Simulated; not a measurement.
# Stack of Al2SSe under H-SiSi-F chair, unshifted in a perpendicular field

Aim: how the stack of Al2SSe under H-SiSi-F chair, unshifted screens a field along its normal, and what the field does to its bands. A positive field points along +c.

Program: an electronic-structure code. Level of theory: plane-wave DFT, r2SCAN-D4, built-in PAW, in the first sound run; inputs show where later runs differ. Results are calculated unless marked as measured.

Most raw output is cut from this account.

### Step 1. Starting point

The cell holds 8 atoms: 1 Se, 2 Al, 1 S, 1 F, 2 Si and 1 H. Its edges and angles: a = 3.676 Å, b = 3.676 Å, c = 53.241 Å, α = 90.0°, β = 90.0°, γ = 120.0°. Regions: layer 1: Al2SSe, 4 atoms (1 Se, 2 Al and 1 S); layer 2: H-SiSi-F chair, 4 atoms (1 F, 2 Si and 1 H). Vacuum lies along c.

### Step 2. Relaxation

The starting cell is a guess, so the in-plane lattice and the atoms are relaxed first, with the slab cut off from its images along the normal.

Input file input.yaml:

```yaml
crystal:
  lattice:
    - [3.6762, 0.0, 0.0]
    - [-1.8381, 3.1836825894, 0.0]
    - [0.0, 0.0, 53.2408750181]
  atoms:
    - { symbol: Se, position: [0.3333333333, 0.6666666667, 0.3953729159] }
    - { symbol: Al, position: [0.0, 0.0, 0.4177263409] }
    - { symbol: Al, position: [0.0, 0.0, 0.4631801393] }
    - { symbol: S, position: [0.3333333333, 0.6666666667, 0.4789717489] }
    - { symbol: F, position: [0.6666666667, 0.3333333333, 0.5325020487] }
    - { symbol: Si, position: [0.6666666667, 0.3333333333, 0.5640567517] }
    - { symbol: Si, position: [0.3333333333, 0.6666666667, 0.5779558471] }
    - { symbol: H, position: [0.3333333333, 0.6666666667, 0.6046270841] }
  periodic: [true, true, false]
kpoints:
  mp_grid: { grid: [12, 12, 1] }
hamiltonian:
  xc: r2scan
  dispersion: d4
scf:
  occupations: { method: fermi_dirac, width: 0.05 }
  convergence: { dr2_threshold: 1.0e-09 }
relax:
  f_tol: 0.004
  max_steps: 90
  cell: {}
output:
  write_potential: true
  write_density: true
  volumetric_format: npy
```

Started as:

```sh
$ dft run input.yaml --threads 4 --pin off --max-ram 6144MiB --backend cpu --events-out ev --progress --plain --runs-dir out
```

The job ended after 3 min (4 threads of Intel Xeon Platinum 8259CL at 2.50GHz (Skylake/Cascade Lake), shared host; peak memory 2.4 GiB).

The steps of the relaxation:

```csv
step,energy less that of the first step (eV),largest force component (eV/Å),volume (Å³)
1,0.0000,2.6472,623.12
2,-0.3542,1.4602,638.92
3,-0.4100,0.1515,649.57
4,-0.4110,0.0478,650.42
5,-0.4112,0.0117,650.91
6,-0.4112,0.0020,650.96
7*,-0.4120,0.0020,650.96
```

Relaxation steps marked * repeat the geometry before them on a plane-wave basis chosen anew for their cell, so energy and pressure can jump there.

Forces are held to the 6 operations that the run works with; a distortion that breaks them can't arise in this run.

```csv
cell as run,before,after,change
a (Å),3.676,3.757,+2.2 %
b (Å),3.676,3.757,+2.2 %
```

The atoms that moved most (Å, along periodic axes as changes of fractional coordinates times the final cell, across vacuum about the mean position):

```csv
atom,dx,dy,dz,length
S4,0.000,0.000,0.211,0.211
Si6,0.000,0.000,-0.117,0.117
Al3,0.000,0.000,0.105,0.105
Si7,0.000,0.000,-0.091,0.091
Al2,0.000,0.000,-0.051,0.051
F5,0.000,0.000,-0.040,0.040
H8,0.000,0.000,-0.019,0.019
```

The lattice constant a goes from 3.676 to 3.757 Å.

### Step 3. Single point, field 0

A sawtooth potential applies the field, turning back in the middle of the vacuum. With the dipole correction the typed value is the field outside the slab. The induced dipole is small, so the SCF threshold is tight.

The cell differs from the one that the last finished run ended in (c 53.241 → 29.119 Å).

Input file input.yaml:

```yaml
crystal:
  lattice:
    - [3.7574202599, 0.0, 0.0]
    - [-1.87871013, 3.2540213978, 0.0]
    - [0.0, 0.0, 29.1185586465]
  atoms:
    - { symbol: Se, position: [0.3333333333, 0.6666666667, 0.3090812327] }
    - { symbol: Al, position: [0.0, 0.0, 0.3481008465] }
    - { symbol: Al, position: [0.0, 0.0, 0.4365484903] }
    - { symbol: S, position: [0.3333333333, 0.6666666667, 0.4690783229] }
    - { symbol: F, position: [0.6666666667, 0.3333333333, 0.5583342442] }
    - { symbol: Si, position: [0.6666666667, 0.3333333333, 0.6133764977] }
    - { symbol: Si, position: [0.3333333333, 0.6666666667, 0.6396837844] }
    - { symbol: H, position: [0.3333333333, 0.6666666667, 0.6909187673] }
kpoints:
  mp_grid: { grid: [18, 18, 1] }
  band_path:
    path: [[0, 0, 0], [0.5, 0, 0], [0.33333333, 0.33333333, 0], [0, 0, 0]]
    npoints: 16
hamiltonian:
  xc: r2scan
  dispersion: d4
scf:
  occupations: { method: fermi_dirac, width: 0.05 }
  convergence: { dr2_threshold: 1.0e-10 }
efield:
  axis: 3
  dipole_correction: true
  ramp_position: 0.97
  ramp_width: 0.06
  amplitude: 0
output:
  dos: { projected: true, e_range: [-6, 5] }
  bader: true
  write_potential: true
  write_density: true
  volumetric_format: npy
  elf: true
```

It took 84 s on 4 threads; peak memory 1.7 GiB.

Numbers from this step:

```yaml
dipole_along_the_normal: 0.1360 e·Å
gap_along_the_path: 1.184 eV
smallest_direct_gap_along_the_path: 1.345 eV
step_between_the_vacuum_levels: -2.013 eV
ionisation_energy_upper_face: 4.030 eV
electron_affinity_upper_face: 2.846 eV
ionisation_energy_lower_face: 6.043 eV
gap_the_smaller_of_path_and_mesh: 1.184 eV
```

Running mean over a fixed 2.6 Å (it still follows the layers) of the planar mean; the ramp of the sawtooth is left out. Table of electron's electrostatic potential energy less the Fermi level by z:

```csv
z (Å),electron's electrostatic potential energy less the Fermi level (eV)
3.5,5.36
4.0,5.36
4.5,5.36
5.0,5.36
5.5,5.35
6.0,5.33
6.5,5.21
7.0,4.68
7.5,3.30
8.0,1.48
8.5,-0.762
9.0,-2.55
9.5,-3.62
10.0,-3.20
10.5,-2.02
11.0,-0.981
11.5,-0.773
12.0,-1.57
12.5,-3.19
13.0,-4.37
13.5,-3.88
14.0,-2.32
14.5,-0.241
15.0,1.42
15.5,2.15
16.0,1.57
16.5,-0.826
17.0,-4.13
17.5,-6.63
18.0,-7.73
18.5,-7.63
19.0,-6.11
19.5,-3.29
20.0,-0.290
20.5,1.79
21.0,2.58
21.5,3.05
22.0,3.29
22.5,3.34
23.0,3.35
23.5,3.35
24.0,3.35
24.5,3.35
25.0,3.35
25.5,3.35
26.0,3.35
```

The density of states has structure finer than the step of the table below, so its rows give means over 0.25 eV, whole bins alone (the curve runs from -6 to 2.49 eV). Peaks (eV: height): -5.920: 7.89, -5.830: 8.64, -4.840: 13.5, -4.100: 7.32, -3.660: 7.08, -3.130: 6.87, -2.880: 6.86.

Table of density of states by energy, zero at the Fermi level of the run, which the smearing sets inside the gap; means over each step:

```csv
energy (eV),density of states (states/eV a cell)
-5.75,2.28
-5.50,0.709
-5.25,0.714
-5.00,0.976
-4.75,6.32
-4.50,2.91
-4.25,3.46
-4.00,5.08
-3.75,5.01
-3.50,4.15
-3.25,4.65
-3.00,4.87
-2.75,5.30
-2.50,4.16
-2.25,1.43
-2.00,1.22
-1.75,1.24
-1.50,2.64
-1.25,1.37
-1.00,1.28
-0.75,2.19
-0.50,0
-0.25,0
0.00,0
0.25,0
0.50,0.0472
0.75,0.335
1.00,1.70
1.25,1.58
1.50,1.51
1.75,2.57
2.00,3.84
2.25,2.91
```

Projected DOS per atom over height of the atomic layer and energy from the Fermi level. Layers: Se Al Al S F Si Si H from below.

Ten even steps from '0' (0.00 states/eV) to '9' (2.42 states/eV), each cell a mean:
```
01100310
11210310
00100200
00000310
00000100
00000000
00000000
00000000
21120000
11110000
12210000
20000010
40000110
91040120
61060120
31180110
42270110
21140120
00022252
00010000
10000000
33220011
```
Columns: height of the atomic layer (Å) from 9 to 20.1 (not evenly spaced); rows upwards: energy from the Fermi level (eV) from -5.96 to 2.5.

Electronic bands along the path, in eV, zero at the Fermi level of the run, which the smearing sets inside the gap:

```csv
point,band 19,band 20,band 21,band 22,band 23,band 24,band 25,band 26
Γ,-1.65,-1.30,-1.30,-0.84,0.50,2.37,2.83,2.83
halfway,-3.15,-2.30,-2.26,-0.76,1.08,2.35,2.55,3.37
M,-2.85,-2.79,-2.62,-1.67,0.82,1.48,1.89,2.71
halfway,-3.86,-3.35,-2.51,-1.62,1.91,2.04,2.78,3.87
K,-4.62,-3.15,-2.41,-1.67,1.73,2.49,3.46,4.13
halfway,-3.09,-3.02,-2.88,-0.80,1.72,2.90,3.17,4.04
Γ,-1.65,-1.30,-1.30,-0.84,0.50,2.37,2.83,2.83
```

Electrostatic potential energy in the ca plane at fractional y = 0.667, with atoms of Se and S and Si and H within 0.2 Å of it. With pseudopotentials it is smooth inside the atoms' cores, unlike the true potential.

Ten even steps from '0' (-24 eV) to '9' (5 eV), each cell a mean:
```
99999999999999999999887667888766788999999987
99999999999999999999987667888766789999999987
99999999999999999999887777888777788999999987
99999999999999999997667788999887767899999988
99999999999999999973213689999986212689999998
99999999999999999842441489999983000279999998
99999999999999999833552389999982000079999998
99999999999999999851331489999984000289999998
99999999999999999974224788999987423699999998
99999999999999999998777778898877778999999988
```
Columns run along c (16.0 Å, from fractional 0.05 to 0.60 of the cell; values clipped at the 3rd and 97th percentile), rows up along a (3.8 Å). Atoms in or near the plane, at fractional coordinates: Se at (0.31, 0.33), S at (0.47, 0.33).

ELF in the ca plane at fractional y = 0.667, with atoms of Se and S and Si and H within 0.2 Å of it. It is the smooth field of the valence electrons, not physical close to the nuclei.

Values, 6 rows by 16 columns, each cell a mean:
```
0.00 0.00 0.00 0.00 0.00 0.01 0.08 0.26 0.34 0.52 0.53 0.30 0.23 0.03 0.30 0.19
0.00 0.00 0.00 0.00 0.00 0.03 0.22 0.44 0.47 0.46 0.45 0.44 0.41 0.09 0.24 0.17
0.00 0.00 0.00 0.00 0.02 0.28 0.73 0.76 0.71 0.22 0.21 0.74 0.81 0.47 0.03 0.16
0.00 0.00 0.00 0.00 0.05 0.47 0.85 0.45 0.64 0.17 0.19 0.67 0.51 0.77 0.03 0.15
0.00 0.00 0.00 0.00 0.04 0.44 0.84 0.58 0.67 0.18 0.19 0.72 0.65 0.72 0.02 0.15
0.00 0.00 0.00 0.00 0.01 0.18 0.61 0.75 0.69 0.29 0.27 0.70 0.77 0.33 0.06 0.15
```
Columns run along c (16.0 Å, from fractional 0.05 to 0.60 of the cell), rows up along a (3.8 Å). Atoms in or near the plane, at fractional coordinates: Se at (0.31, 0.33), S at (0.47, 0.33).

Valence density in the ca plane at fractional y = 0.667, with atoms of Se and S and Si and H within 0.2 Å of it. It is the smooth field of the valence electrons, not physical close to the nuclei.

Ten steps, logarithmic in the rise over the least value, from '0' (0 e/Å³) to '9' (32 e/Å³), each cell a mean:
```
00000000000000000000000000000011100000000000
00000000000000000000000000000011100000000000
00000011000000000010000000000011100000000000
00001111110000001111100000000011110000000000
00012343210000001222210000000111111110000000
00013786210000012322320000000111012221000000
00024897310000012312321000000111012332000000
00013675210000012332320000000111111221000000
00012332110000001222210000000111111110000000
00000111100000001111100000000011110000000000
```
Columns run along c (16.0 Å, from fractional 0.24 to 0.79 of the cell), rows up along a (3.8 Å). Atoms in or near the plane, at fractional coordinates: Se at (0.31, 0.33), S at (0.47, 0.33), Si at (0.64, 0.33), H at (0.69, 0.33).

The gap is 1.18 eV, with the valence edge 4.03 eV and the conduction edge 2.85 eV under the upper vacuum level.

### Step 4. Atoms held, field 0.1 V/Å

Edit input.yaml of step 3 so:

```diff
@@ -28,8 +28,6 @@
   dipole_correction: true
-  ramp_position: 0.97
-  ramp_width: 0.06
-  amplitude: 0
+  ramp_position: 0.9317
+  ramp_width: 0.1061
+  amplitude: 0.1
 output:
-  dos: { projected: true, e_range: [-6, 5] }
-  bader: true
   write_potential: true
@@ -37,2 +35 @@
   volumetric_format: npy
-  elf: true
```

It took 39 s on 4 threads; peak memory 1.7 GiB; 2.6 min of CPU time.

The dipole is 0.203 e·Å, 0.0672 e·Å from its value without field, and the gap 1.378 eV.

### Step 5. Single point, field -0.1 V/Å

Edit input.yaml of step 4 so:

```diff
@@ -30,3 +30,3 @@
   ramp_width: 0.1061
-  amplitude: 0.1
+  amplitude: -0.1
 output:
```

Run time: 38 s. Hardware: 4 threads; peak memory 1.7 GiB; 2.4 min of CPU time.

The dipole is 0.0681 e·Å, -0.0679 e·Å from its value without field, and the gap 0.998 eV.

### Step 6. Single point, field 0.2 V/Å

Edit input.yaml of step 5 so:

```diff
@@ -30,3 +30,3 @@
   ramp_width: 0.1061
-  amplitude: -0.1
+  amplitude: 0.2
 output:
```

Wall time 37 s (4 threads); peak memory 1.7 GiB.

The dipole is 0.270 e·Å, 0.134 e·Å from its value without field, and the gap 1.579 eV.

### Step 7. Atoms held, field -0.2 V/Å

Edit input.yaml of step 6 so:

```diff
@@ -30,3 +30,3 @@
   ramp_width: 0.1061
-  amplitude: 0.2
+  amplitude: -0.2
 output:
```

The job ended after 39 s (4 threads; peak memory 1.7 GiB).

The dipole is -6.0e-4 e·Å, -0.137 e·Å from its value without field, and the gap 0.824 eV.

### Step 8. Single point, field 0.35 V/Å

Edit input.yaml of step 7 so:

```diff
@@ -28,6 +28,8 @@
   dipole_correction: true
-  ramp_position: 0.9317
-  ramp_width: 0.1061
-  amplitude: -0.2
+  ramp_position: 0.9115
+  ramp_width: 0.1463
+  amplitude: 0.35
 output:
+  dos: { projected: true, e_range: [-6, 5] }
+  bader: true
   write_potential: true
@@ -35 +37,2 @@
   volumetric_format: npy
+  elf: true
```

Elapsed: 90 s, on 4 threads; peak memory 1.7 GiB; 5.9 min of CPU time.

The dipole is 0.370 e·Å, 0.234 e·Å from its value without field, and the gap 1.785 eV.

### Step 9. Response, atoms held

This step: plane-wave DFT, r2SCAN-D4, built-in PAW; response to a field along the normal, atoms held.

The dipoles give the slope, and the difference of two potentials shows where the field is screened.

Numbers from this step:

```yaml
equivalent_conductor_thickness_p_eps_0ae: 9.996 Å
distance_between_the_outer_atoms: 11.12 Å
```

The dipole of the cell by applied field:

```csv
applied field (V/Å),dipole of the cell (e·Å)
-0.200,-6.0e-4
-0.100,0.0681
0.000,0.136
0.100,0.203
0.200,0.27
0.350,0.370
```

Local field over the applied field, running mean. From the potentials at -0.1 and 0.1 V/Å; running mean over 2.5 Å. Local field over applied field against z:

```csv
z (Å),local field over applied field
5,0.996
6,0.966
7,0.799
8,0.460
9,0.164
10,0.112
11,0.151
12,0.144
13,0.136
14,0.246
15,0.435
16,0.495
17,0.327
18,0.191
19,0.186
20,0.477
21,0.762
22,0.957
23,0.996
24,1.000
```

The induced electron density oscillates, so the rows of the table below give means over windows of 1 Å about each position, cut where the curve ends. Its maxima inside the range that stand out by 2 % of the span (Å: e/Å³ per V/Å): 8.0: 0.00361, 10.9: 0.00108, 12.8: 0.00141, 15.8: 0.00171, 16.4: 0.00106, 17.8: 0.00376, 19.4: 5.6e-5. Its minima: 10.1: -0.00169, 11.9: -0.00105, 14.6: -0.00276, 16.2: 6.1e-4, 16.9: -4.8e-4, 18.7: -0.00300, 20.4: -0.00334.

Electrons, planar mean, per unit field. Induced electron density against z; means over each step:

```csv
z (Å),induced electron density (e/Å³ per V/Å)
5,1.8e-5
6,1.8e-4
7,0.00131
8,0.00305
9,8.3e-4
10,-0.00103
11,5.5e-4
12,-4.2e-4
13,6.4e-4
14,-0.00154
15,-0.00147
16,0.00114
17,5.5e-4
18,0.00173
19,-0.00162
20,-0.00195
21,-0.00171
22,-2.3e-4
23,-1.9e-5
24,-1.3e-6
```

The smaller of the gaps on the path and on the k-mesh, counted as 0 under 0.03 eV. Table of gap by applied field:

```csv
applied field (V/Å),gap (eV)
-0.200,0.824
-0.100,0.998
0.000,1.18
0.100,1.38
0.200,1.58
0.350,1.79
```

By hand: between -0.1 and 0.1 V/Å the dipole changes by 0.1351 e·Å, a slope of 0.6754 e·Å²/V. A perfect conductor of thickness t has p = ε₀AEt, so t = 180.95 × 0.6754 / 12.227 = 10.00 Å (e/ε₀ = 180.95 V·Å, A in Å²).

The induced dipole is that of a conductor 10.00 Å thick.

### Step 10. Same geometry, cutoff 420 eV, functional LDA

This step: plane-wave DFT, LDA, built-in PAW.

The geometry is kept and the functional is LDA; other changes against the main runs: SCF threshold 1.0e-10 → 1.0e-09 eV, cutoff 500 → 420, k-mesh 18×18×1 → 6×6×1 and no dispersion term, which doesn't act on the electrons.

Edit input.yaml of step 8 so:

```diff
@@ -15,12 +15,8 @@
 kpoints:
-  mp_grid: { grid: [18, 18, 1] }
-  band_path:
-    path: [[0, 0, 0], [0.5, 0, 0], [0.33333333, 0.33333333, 0], [0, 0, 0]]
-    npoints: 16
+  mp_grid: { grid: [6, 6, 1] }
 hamiltonian:
-  xc: r2scan
-  dispersion: d4
+  xc: lda
 scf:
   occupations: { method: fermi_dirac, width: 0.05 }
-  convergence: { dr2_threshold: 1.0e-10 }
+  convergence: { dr2_threshold: 1.0e-09 }
 efield:
@@ -28,8 +24,6 @@
   dipole_correction: true
-  ramp_position: 0.9115
-  ramp_width: 0.1463
-  amplitude: 0.35
+  ramp_position: 0.9317
+  ramp_width: 0.1061
+  amplitude: 0.1
 output:
-  dos: { projected: true, e_range: [-6, 5] }
-  bader: true
   write_potential: true
@@ -37,2 +31 @@
   volumetric_format: npy
-  elf: true
```

The job ended after 3.5 s (4 threads; peak memory 0.68 GiB; 12 s of CPU time).

This step gave:

```yaml
dipole_along_the_normal: 0.2000 e·Å
```

The dipole is 0.200 e·Å.

### Step 11. Same geometry, cutoff 420 eV, functional LDA (run 2)

The same run in the opposite field.

Edit input.yaml of step 10 so:

```diff
@@ -26,3 +26,3 @@
   ramp_width: 0.1061
-  amplitude: 0.1
+  amplitude: -0.1
 output:
```

Wall time 3.8 s (4 threads); peak memory 0.69 GiB; 13 s of CPU time.

The dipole is 0.0592 e·Å.

### Step 12. Response at this level

This step: plane-wave DFT, LDA, built-in PAW; response to a field along the normal, atoms held.

The two signs of the field give the slope at this level.

Numbers from this step:

| Property | Result |
| --- | --- |
| equivalent conductor thickness p/(ε₀AE) | 10.42 Å |

The induced dipole is that of a conductor 10.42 Å thick.

### Step 13. Same geometry, cutoff 420 eV, functional PBE

This step: plane-wave DFT, PBE, built-in PAW.

The geometry is kept and the functional is PBE; other changes against the main runs: SCF threshold 1.0e-10 → 1.0e-09 eV, cutoff 500 → 420, k-mesh 18×18×1 → 6×6×1 and no dispersion term, which doesn't act on the electrons.

Edit input.yaml of step 11 so:

```diff
@@ -17,3 +17,3 @@
 hamiltonian:
-  xc: lda
+  xc: pbe
 scf:
@@ -26,3 +26,3 @@
   ramp_width: 0.1061
-  amplitude: -0.1
+  amplitude: 0.1
 output:
```

It took 3.5 s on 4 threads; peak memory 0.7 GiB; 13 s of CPU time.

The dipole is 0.194 e·Å.

### Step 14. Same geometry, cutoff 420 eV, functional PBE (run 2)

Edit input.yaml of step 13 so:

```diff
@@ -26,3 +26,3 @@
   ramp_width: 0.1061
-  amplitude: 0.1
+  amplitude: -0.1
 output:
```

Elapsed: 3.9 s, on 4 threads; peak memory 0.71 GiB; 14 s of CPU time.

The dipole is 0.0547 e·Å.

### Step 15. Response at this level

This step: plane-wave DFT, PBE, built-in PAW; response to a field along the normal, atoms held.

The induced dipole is that of a conductor 10.28 Å thick.

### Step 16. Same geometry, cutoff 500 eV, functional r2SCAN

This step: plane-wave DFT, r2SCAN, built-in PAW.

The geometry is kept and the functional is r2SCAN; other changes against the main runs: SCF threshold 1.0e-10 → 1.0e-09 eV, k-mesh 18×18×1 → 6×6×1 and no dispersion term, which doesn't act on the electrons.

Edit input.yaml of step 14 so:

```diff
@@ -17,3 +17,3 @@
 hamiltonian:
-  xc: pbe
+  xc: r2scan
 scf:
@@ -26,3 +26,3 @@
   ramp_width: 0.1061
-  amplitude: -0.1
+  amplitude: 0.1
 output:
```

Wall time 9 s (4 threads); peak memory 1.4 GiB; 34 s of CPU time.

The dipole is 0.203 e·Å.

### Step 17. Same geometry, cutoff 500 eV, functional r2SCAN (run 2)

Edit input.yaml of step 16 so:

```diff
@@ -26,3 +26,3 @@
   ramp_width: 0.1061
-  amplitude: 0.1
+  amplitude: -0.1
 output:
```

Elapsed: 9 s, on 4 threads; peak memory 1.3 GiB; 34 s of CPU time.

The dipole is 0.0678 e·Å.

### Step 18. Response at this level

This step: plane-wave DFT, r2SCAN, built-in PAW; response to a field along the normal, atoms held.

The induced dipole is that of a conductor 10.01 Å thick.

(Continued in part 2 of 2.)

[Logs are printed without paths, hosts, clocks, repeated set-up lines and the standing remarks that a program may print on its own settings, such as how far it seeks lower states.]

[Hosts, paths, dates, database ids (printed as entryN), source tags and the programs' standing remarks are cut or masked in the printed files.]

[Maps of the electrostatic potential energy from the program leave out the sawtooth potential of an applied field or a dipole correction, so their vacuum need not be flat; planar profiles and work functions include it.]

[The density of states shown here was stored with 400 of the rows of the run's finer table, so its peaks can read low, often by over a quarter, or be missed, and its means over a window can be off by a tenth or more.]
